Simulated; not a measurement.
# 1T-NiSeTe monolayer in a perpendicular field

Wanted: the out-of-plane response of the 1T-NiSeTe monolayer. A positive field points along +c.

Method: plane-wave DFT, PBE-D3(BJ), built-in PAW.

Most raw output is cut from this account.

## Step 1: The structure

The cell holds 3 atoms: 1 Te, 1 Ni and 1 Se. Cell: a = 3.665 Å, b = 3.665 Å, c = 35.751 Å, α = 90.0°, β = 90.0°, γ = 120.0°. Vacuum lies along c.

## Step 2: Relaxing the slab

The starting cell is a guess, so the in-plane lattice and the atoms are relaxed first, with the slab cut off from its images along the normal.

input.yaml reads:

```yaml
crystal:
  lattice:
    - [3.665, 0.0, 0.0]
    - [-1.8325, 3.1739831049, 0.0]
    - [0.0, 0.0, 35.750884165]
  atoms:
    - { symbol: Te, position: [0.6666666667, 0.3333333333, 0.4671213143] }
    - { symbol: Ni, position: [0.0, 0.0, 0.5051957145] }
    - { symbol: Se, position: [0.3333333333, 0.6666666667, 0.5328786857] }
  periodic: [true, true, false]
kpoints:
  mp_grid: { grid: [12, 12, 1] }
hamiltonian:
  xc: pbe
  dispersion: d3bj
scf:
  occupations: { method: fermi_dirac, width: 0.05 }
  convergence: { dr2_threshold: 1.0e-09 }
relax:
  f_tol: 0.004
  max_steps: 90
  cell: {}
output:
  write_potential: true
  write_density: true
  volumetric_format: npy
```

Launch:

```console
dft run input.yaml --threads 2 --pin off --max-ram 3072MiB --backend cpu --events-out ev --progress --plain --runs-dir out
```

Elapsed: 81 s, on 2 threads of Arm Neoverse V1, shared host; peak memory 0.69 GiB.

This run has no spin polarisation, although Ni can carry a moment.

The steps of the relaxation:

| step | energy less that of the first step (eV) | largest force component (eV/Å) | volume (Å³) |
| --- | --- | --- | --- |
| 1 | 0.0000 | 1.6167 | 415.88 |
| 2 | -0.1797 | 0.3355 | 405.67 |
| 3 | -0.1903 | 0.1330 | 401.78 |
| 4 | -0.1921 | 0.0081 | 399.45 |
| 5 | -0.1921 | 0.0019 | 399.64 |
| 6* | -0.1916 | 0.0020 | 399.64 |

Relaxation steps marked * repeat the geometry before them on a plane-wave basis chosen anew for their cell, so energy and pressure can jump there.

The run keeps the 6 symmetry operations that it works with, so distortions that break them were not tested.

| cell as run | before | after | change |
| --- | --- | --- | --- |
| a (Å) | 3.665 | 3.593 | -2.0 % |
| b (Å) | 3.665 | 3.593 | -2.0 % |

The atoms that moved most (Å, along periodic axes as changes of fractional coordinates times the final cell, across vacuum about the mean position):

| atom | dx | dy | dz | length |
| --- | --- | --- | --- | --- |
| Se3 | 0.000 | 0.000 | 0.187 | 0.187 |
| Te1 | 0.000 | 0.000 | -0.139 | 0.139 |
| Ni2 | 0.000 | 0.000 | -0.047 | 0.047 |

The relaxed structure:

```cif
data_structure
_symmetry_space_group_name_H-M 'P 1'
_symmetry_Int_Tables_number 1
_cell_length_a 3.5927
_cell_length_b 3.5927
_cell_length_c 35.7509
_cell_angle_alpha 90.000
_cell_angle_beta 90.000
_cell_angle_gamma 120.000
_cell_volume 399.64
loop_
_atom_site_label
_atom_site_type_symbol
_atom_site_fract_x
_atom_site_fract_y
_atom_site_fract_z
_atom_site_occupancy
Te1 Te 0.66667 0.33333 0.46322 1
Ni2 Ni 0.00000 0.00000 0.50388 1
Se3 Se 0.33333 0.66667 0.53810 1
```

This step gave:

```
energy at zero smearing : -18290.1554 eV
```

The lattice constant a goes from 3.665 to 3.593 Å.

## Step 3: Single point, field 0

A sawtooth potential applies the field, turning back in the middle of the vacuum. With the dipole correction the typed value is the field outside the slab. The induced dipole is small, so the SCF threshold is tight.

The cell differs from the one that the last finished run ended in (c 35.751 → 20.677 Å).

input.yaml reads:

```yaml
crystal:
  lattice:
    - [3.592741594, 0.0, 0.0]
    - [-1.796370797, 3.1114054896, 0.0]
    - [0.0, 0.0, 20.6767438246]
  atoms:
    - { symbol: Te, position: [0.6666666667, 0.3333333333, 0.4352716306] }
    - { symbol: Ni, position: [0.0, 0.0, 0.5055585366] }
    - { symbol: Se, position: [0.3333333333, 0.6666666667, 0.5647283694] }
kpoints:
  mp_grid: { grid: [18, 18, 1] }
  band_path:
    path: [[0, 0, 0], [0.5, 0, 0], [0.33333333, 0.33333333, 0], [0, 0, 0]]
    npoints: 16
hamiltonian:
  xc: pbe
  dispersion: d3bj
scf:
  occupations: { method: fermi_dirac, width: 0.02585 }
  convergence: { dr2_threshold: 1.0e-10 }
efield:
  axis: 3
  dipole_correction: true
  ramp_position: 0.97
  ramp_width: 0.06
  amplitude: 0
output:
  dos: { projected: true, e_range: [-6, 5] }
  write_potential: true
  write_density: true
  volumetric_format: npy
  elf: true
```

It took 25 s on 2 threads; peak memory 0.62 GiB; 49 s of CPU time.

Numbers from this step:

```
energy at zero smearing        : -18290.1573 eV
work function, upper face      : 5.158 eV
work function, lower face      : 4.364 eV
dipole along the normal        : -0.04902 e·Å
step between the vacuum levels : 0.7935 eV
```

Running mean over a fixed 2.7 Å (it still follows the layers) of the planar mean; the ramp of the sawtooth is left out. Electron's electrostatic potential energy less the Fermi level against z:

z (Å), electron's electrostatic potential energy less the Fermi level (eV) and a bar from the least value:
```
      3.0       4.36 ############################
      3.5       4.36 ############################
      4.0       4.36 ############################
      4.5       4.36 ############################
      5.0       4.36 ############################
      5.5       4.34 ############################
      6.0       4.26 ############################
      6.5       3.97 ###########################
      7.0       2.95 ########################
      7.5       1.70 #####################
      8.0       0.70 ##################
      8.5      -1.07 ##############
      9.0      -3.25 ########
      9.5      -5.15 ###
     10.0      -5.80 #
     10.5      -6.36 
     11.0      -6.15 #
     11.5      -4.51 #####
     12.0      -1.98 ###########
     12.5       0.43 ##################
     13.0       2.25 ######################
     13.5       3.79 ##########################
     14.0       4.80 #############################
     14.5       5.07 ##############################
     15.0       5.14 ##############################
     15.5       5.15 ##############################
     16.0       5.16 ##############################
     16.5       5.16 ##############################
     17.0       5.16 ##############################
     17.5       5.16 ##############################
```

The density of states has structure finer than the step of the table below, so its rows give means over 0.25 eV, whole bins alone (the curve runs from -6 to 1.99 eV). Peaks (eV: height): -4.790: 14.7, -3.680: 10.5, -3.570: 13.5, -3.490: 9.79, -2.140: 13.9, -2.090: 19.5, 0.970: 9.38.

Table of density of states by energy, zero at the Fermi level; means over each step:

energy (eV), density of states (states/eV a cell) and a bar:
```
    -5.75        1.2 ##
    -5.50        1.2 ##
    -5.25        0.7 
    -5.00        2.3 #######
    -4.75        6.1 #########################
    -4.50        2.2 #######
    -4.25        1.6 ####
    -4.00        1.2 ##
    -3.75        5.2 #####################
    -3.50        6.4 ###########################
    -3.25        1.2 ###
    -3.00        3.2 ############
    -2.75        3.2 ############
    -2.50        4.1 ################
    -2.25        5.4 ######################
    -2.00        7.1 ##############################
    -1.75        4.0 ################
    -1.50        4.0 ###############
    -1.25        2.7 ##########
    -1.00        1.9 ######
    -0.75        1.9 ######
    -0.50        2.0 ######
    -0.25        0.7 
     0.00        1.6 ####
     0.25        2.1 #######
     0.50        2.6 #########
     0.75        2.5 ########
     1.00        3.8 ###############
     1.25        2.0 ######
     1.50        1.4 ###
     1.75        0.7
```

Projected DOS per atom over height of the atomic layer and energy from the Fermi level. Layers: Te Ni Se from below.

Ten even steps from '0' (0.1 states/eV) to '9' (5.3 states/eV), each cell a mean:
```
000
100
211
111
111
001
001
101
011
131
151
190
150
030
010
283
000
101
313
000
000
000
```
Columns: height of the atomic layer (Å) from 9 to 11.7 (not evenly spaced); rows upwards: energy from the Fermi level (eV) from -5.96 to 1.96.

Electronic bands along the path, in eV, zero at the Fermi level:

| point | band 22 | band 23 | band 24 | band 25 | band 26 | band 27 | band 28 | band 29 |
| --- | --- | --- | --- | --- | --- | --- | --- | --- |
| Γ | -1.94 | -0.84 | 0.37 | 0.37 | 1.92 | 1.92 | 3.70 | 4.68 |
| halfway | -2.18 | -1.44 | -0.79 | -0.67 | 0.24 | 1.57 | 4.56 | 4.89 |
| M | -2.22 | -2.02 | -1.98 | -1.86 | 0.85 | 1.40 | 3.61 | 5.47 |
| halfway | -2.54 | -2.13 | -1.85 | -1.50 | 0.33 | 0.89 | 4.56 | 6.58 |
| K | -2.95 | -2.18 | -1.72 | -1.56 | -0.01 | 0.75 | 4.85 | 6.41 |
| halfway | -2.15 | -1.54 | -1.44 | -0.53 | 0.39 | 0.84 | 4.88 | 5.64 |
| Γ | -1.94 | -0.84 | 0.37 | 0.37 | 1.92 | 1.92 | 3.70 | 4.68 |

Electrostatic potential energy in the ca plane at fractional y = 0.000, with atoms of Ni within 0.2 Å of it. With pseudopotentials it is smooth inside the atoms' cores, unlike the true potential.

Values in eV, 5 rows by 16 columns, each cell a mean:
```
  4   4   4   4   4   2  -4 -25  -9   3   4   5   5   5   5   5
  4   4   4   4   3  -2  -4  -3  -2   1   4   5   5   5   5   5
  4   4   4   4   3  -5  -9   1  -4  -1   4   5   5   5   5   5
  4   4   4   4   3   0  -3  -9  -2   2   4   5   5   5   5   5
  4   4   4   4   4   3  -6 -27 -12   4   5   5   5   5   5   5
```
Columns run along c (16.0 Å, from fractional 0.15 to 0.92 of the cell; values clipped at the 3rd and 97th percentile), rows up along a (3.6 Å). Atoms in or near the plane, at fractional coordinates: Ni at (0.51, 0.00).

Valence density in the ca plane at fractional y = 0.000, with atoms of Ni within 0.2 Å of it. It is the smooth field of the valence electrons, not physical close to the nuclei.

Values in e/Å³, 5 rows by 16 columns, each cell a mean:
```
 0  0  0  0  0  0  0  0  7  4  0  0  0  0  0  0
 0  0  0  0  0  0  0  0  0  0  0  0  0  0  0  0
 0  0  0  0  0  0  0  0  0  0  0  0  0  0  0  0
 0  0  0  0  0  0  0  0  1  0  0  0  0  0  0  0
 0  0  0  0  0  0  0  0 13  8  0  0  0  0  0  0
```
Columns run along c (16.0 Å, from fractional 0.08 to 0.86 of the cell), rows up along a (3.6 Å). Atoms in or near the plane, at fractional coordinates: Ni at (0.51, 0.00).

ELF in the ca plane at fractional y = 0.000, with atoms of Ni within 0.2 Å of it. It is the smooth field of the valence electrons, not physical close to the nuclei.

Ten even steps from '0' (0.00) to '9' (0.70), each cell a mean:
```
00000000000000012324664221000000000000000000
00000000000011345532332343210000000000000000
00000000000135777774224787642100000000000000
00000000001368987775347999975210000000000000
00000000001479987665347999985210000000000000
00000000001257887775336899863100000000000000
00000000000023567753223565421000000000000000
00000000000000123423443232100000000000000000
00000000000000012235884221000000000000000000
```
Columns run along c (16.0 Å, from fractional 0.15 to 0.92 of the cell), rows up along a (3.6 Å). Atoms in or near the plane, at fractional coordinates: Ni at (0.51, 0.00).

The work function of the upper face is 5.16 eV.

## Step 4: Single point, field 0.1 V/Å

input.yaml: that of step 3 with these lines changed.

```diff
@@ -25,5 +25,4 @@
   ramp_width: 0.06
-  amplitude: 0
+  amplitude: 0.1
 output:
-  dos: { projected: true, e_range: [-6, 5] }
   write_potential: true
@@ -31,2 +30 @@
   volumetric_format: npy
-  elf: true
```

Wall time 26 s (2 threads); peak memory 0.61 GiB; 52 s of CPU time.

The dipole is -0.0160 e·Å, 0.0331 e·Å from its value without field.

## Step 5: Single point, field -0.1 V/Å

input.yaml: that of step 4 with these lines changed.

```diff
@@ -25,3 +25,3 @@
   ramp_width: 0.06
-  amplitude: 0.1
+  amplitude: -0.1
 output:
```

It took 26 s on 2 threads; peak memory 0.61 GiB; 51 s of CPU time.

The dipole is -0.0820 e·Å, -0.0330 e·Å from its value without field.

## Step 6: Response, atoms held

This step: plane-wave DFT, PBE-D3(BJ), built-in PAW; response to a field along the normal, atoms held.

The dipoles give the slope, and the difference of two potentials shows where the field is screened.

Numbers from this step:

| Quantity | Value |
| --- | --- |
| equivalent conductor thickness p/(ε₀AE) | 5.349 Å |
| distance between the outer atoms | 2.677 Å |

Dipole of the cell against applied field:

| applied field (V/Å) | dipole of the cell (e·Å) |
| --- | --- |
| -0.1000 | -0.0820 |
| 0.0000 | -0.0490 |
| 0.1000 | -0.0160 |

Local field over the applied field, running mean. From the potentials at -0.1 and 0.1 V/Å; running mean over 2.5 Å. Table of local field over applied field by z:

z (Å), local field over applied field and a bar:
```
     4.02      0.998 ##############################
     4.45      0.995 ##############################
     4.88      0.989 ##############################
     5.31      0.976 #############################
     5.74      0.949 ############################
     6.17      0.896 ###########################
     6.61      0.805 ########################
     7.04      0.676 ####################
     7.47      0.528 ################
     7.90      0.379 ###########
     8.33      0.240 #######
     8.76      0.126 ####
     9.19      0.053 #
     9.62      0.020 
    10.05      0.007 
    10.63      0.013 
    11.06      0.037 #
    11.49      0.093 ###
    11.92      0.191 ######
    12.35      0.323 ##########
    12.78      0.472 ##############
    13.21      0.623 ###################
    13.64      0.764 #######################
    14.07      0.872 ##########################
    14.50      0.938 ############################
    14.93      0.971 #############################
    15.36      0.987 ##############################
    15.79      0.995 ##############################
    16.23      0.998 ##############################
    16.66      0.999 ##############################
```

Electrons, planar mean, per unit field. Induced electron density against z:

| z (Å) | induced electron density (e/Å³ per V/Å) |
| --- | --- |
| 4.02 | 9.9e-6 |
| 4.31 | 1.8e-5 |
| 4.74 | 4.1e-5 |
| 5.03 | 7.0e-5 |
| 5.46 | 1.6e-4 |
| 5.74 | 2.6e-4 |
| 6.03 | 4.2e-4 |
| 6.46 | 8.6e-4 |
| 6.75 | 0.00134 |
| 7.04 | 0.00200 |
| 7.47 | 0.00307 |
| 7.75 | 0.00335 |
| 8.18 | 0.00204 |
| 8.47 | 9.0e-4 |
| 8.76 | 6.8e-4 |
| 9.19 | 3.4e-4 |
| 9.48 | 3.4e-4 |
| 9.76 | 1.2e-4 |
| 10.19 | -1.0e-5 |
| 10.48 | -2.6e-4 |
| 10.91 | 1.4e-5 |
| 11.20 | -5.0e-4 |
| 11.49 | -5.5e-4 |
| 11.92 | -9.2e-4 |
| 12.21 | -0.00180 |
| 12.49 | -0.00308 |
| 12.92 | -0.00329 |
| 13.21 | -0.00252 |
| 13.64 | -0.00138 |
| 13.93 | -8.6e-4 |
| 14.22 | -5.2e-4 |
| 14.65 | -2.4e-4 |
| 14.93 | -1.4e-4 |
| 15.22 | -7.9e-5 |
| 15.65 | -3.3e-5 |
| 15.94 | -1.8e-5 |
| 16.37 | -7.3e-6 |
| 16.66 | -3.9e-6 |

By hand: between -0.1 and 0.1 V/Å the dipole changes by 0.06609 e·Å, a slope of 0.3305 e·Å²/V. A perfect conductor of thickness t has p = ε₀AEt, so t = 180.95 × 0.3305 / 11.178 = 5.35 Å (e/ε₀ = 180.95 V·Å, A in Å²).

The induced dipole is that of a conductor 5.35 Å thick.

## Step 7: What came out

```yaml
gap_without_field: none
work_function_upper_face: 5.16 eV
step_between_the_vacuum_levels: 0.794 eV
equivalent_conductor_thickness_atoms_held: 5.35 Å
```

What this shows: The induced dipole equals that of a perfect conductor 5.35 Å thick, while the outer atoms lie 2.68 Å apart. The two faces differ: the vacuum level above lies 0.79 eV higher than the one below. There is no gap over 0.03 eV, with or without the field. The main runs have no spin polarisation; a magnetic state could lie lower and would change these results. Spin-orbit coupling is left out, which matters for the bands of elements this heavy.

[Logs are printed without paths, hosts, clocks, repeated set-up lines and the standing remarks that a program may print on its own settings, such as how far it seeks lower states.]

[Hosts, paths, dates, database ids (printed as entryN), source tags and the programs' standing remarks are cut or masked in the printed files.]

[Maps of the electrostatic potential energy from the program leave out the sawtooth potential of an applied field or a dipole correction, so their vacuum need not be flat; planar profiles and work functions include it.]

[The density of states shown here was stored with 400 of the rows of the run's finer table, so its peaks can read low, often by over a quarter, or be missed, and its means over a window can be off by a tenth or more.]
